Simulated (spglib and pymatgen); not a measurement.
## Re: one structure

```
Re
1.0
    1.38392     0.79901     6.69861
   -1.38392     0.79901     6.69861
    0.00000    -1.59802     6.69861
Re
3
Direct
  0.00000   0.00000   0.00000
  0.22217   0.22217   0.22217
  0.77783   0.77783   0.77783
```

Q: Compute the reciprocal basis b1, b2, b3 (a_i·b_j = 2π δ_ij).

A: rows in 1/Å:
```
 2.2701   1.3106   0.3127
-2.2701   1.3106   0.3127
 0.0000  -2.6212   0.3127
```

Zone volume 5.581 Å⁻³.

Q: How many irreducible k-points remain of a Γ-centred 18×18×18 mesh, with time reversal?

A: 580 of 5832.

Structure: Materials Project mp-975065, relaxed with DFT. (spglib and pymatgen; tolerance 0.01 Å.)
